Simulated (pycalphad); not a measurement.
Effect of Sn content in Al-Sn

Source of the numbers: pycalphad with the COST 507 light-alloy database (1999); pressure 1 atm. The data set is of 1999 and partly superseded. Phase fractions are per mole of atoms.

```
alloy           liquidus (K)  first solid  solidus (K)        phases at 750 K
--------------  ------------  -----------  -----------  ---------------------
Al-6Sn (at.%)            902          fcc          502  fcc 0.92, liquid 0.08
Al-12Sn (at.%)           883          fcc          502  fcc 0.85, liquid 0.15
Al-18Sn (at.%)           872          fcc          502  fcc 0.77, liquid 0.23
Al-24Sn (at.%)           867          fcc          502  fcc 0.69, liquid 0.31
Al-36Sn (at.%)           [?]          fcc          502                    [?]
Al-72Sn (at.%)           779          fcc          502  liquid 0.92, fcc 0.08
```

Problem. Some entries are withheld; supply them.

Solution. 
- Al-36Sn (at.%), liquidus (K): 860
- Al-36Sn (at.%), phases at 750 K: fcc 0.54, liquid 0.46
